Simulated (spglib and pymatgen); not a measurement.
An unreduced description of a crystal follows.

```yaml
crystal:
  lattice:
    - [-4.45849, -4.45849, 13.37547]
    - [8.91698, -8.91698, 0.00000]
    - [8.91698, 0.00000, -8.91698]
  atoms:
    - { symbol: O, position: [0.49166, 0.25865, 0.03436] }
    - { symbol: O, position: [0.14222, 0.63909, 0.34756] }
    - { symbol: O, position: [0.66878, 0.03845, 0.50576] }
    - { symbol: O, position: [0.14222, 0.27073, 0.71592] }
    - { symbol: O, position: [0.66878, 0.37581, 0.16840] }
    - { symbol: O, position: [0.49166, 0.25865, 0.40272] }
    - { symbol: O, position: [0.14222, 0.63909, 0.01020] }
    - { symbol: O, position: [0.14222, 0.93337, 0.34756] }
    - { symbol: O, position: [0.49166, 0.62701, 0.03436] }
    - { symbol: O, position: [0.66878, 0.37581, 0.50576] }
    - { symbol: O, position: [0.14222, 0.27073, 0.01020] }
    - { symbol: O, position: [0.14222, 0.93337, 0.71592] }
    - { symbol: Si, position: [0.61122, 0.55173, 0.06656] }
    - { symbol: Si, position: [0.61122, 0.05173, 0.31656] }
    - { symbol: Si, position: [0.61122, 0.30173, 0.06656] }
    - { symbol: Si, position: [0.61122, 0.05173, 0.56656] }
    - { symbol: Si, position: [0.61122, 0.55173, 0.31656] }
    - { symbol: Si, position: [0.61122, 0.30173, 0.56656] }
```

Problem. What is the symmetry of this crystal? Give space group, standard cell and sites.

Solution. Cubic, point group -43m, Pearson symbol cI36; the primitive cell holds 18 atoms. Sites, in one of the equivalent choices of origin:

Space group I-43m (No. 217); a = 8.917 Å, b = 8.917 Å, c = 8.917 Å, α = 90.00°, β = 90.00°, γ = 90.00°

```json
[
 {"atom": "Si", "site": "12d", "symmetry": "-4..", "x": "0.0000", "y": "0.2500", "z": "0.5000"},
 {"atom": "O", "site": "24g", "symmetry": "..m", "x": "0.1471", "y": "0.1471", "z": "0.4845"}
]
```

Coordinates from mp-1188220 of the Materials Project (computed, not measured). By spglib and pymatgen, symprec 0.01 Å.
